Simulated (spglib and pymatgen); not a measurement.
**Yb3O4: a form to analyse**

Yb3O4: orthorhombic, a = 8.9962 Å, b = 3.4079 Å, c = 11.8284 Å, α = 90.00°, β = 90.00°, γ = 90.00°.

Problem. Give the spacings of the planes (-2 2 1) and (133) and the angle between them.

Solution. d(-2 2 1) = 1.579 Å, d(133) = 1.084 Å, angle between normals 28.5°; both lie in the zone [3 7 -8].

Problem. Give the spacings of the planes (-1 1 3) and (3 0 -1) and the angle between them.

Solution. d(-1 1 3) = 2.478 Å, d(3 0 -1) = 2.907 Å, angle between normals 114.9°; both lie in the zone [-1 8 -3].

Problem. Give the spacings of the planes (-1 1 0) and (3 1 -1) and the angle between them.

Solution. d(-1 1 0) = 3.187 Å, d(3 1 -1) = 2.212 Å, angle between normals 69.8°; both lie in the zone [-1 -1 -4].

Coordinates from mp-1194318 of the Materials Project (computed, not measured). (spglib and pymatgen; tolerance 0.01 Å.)
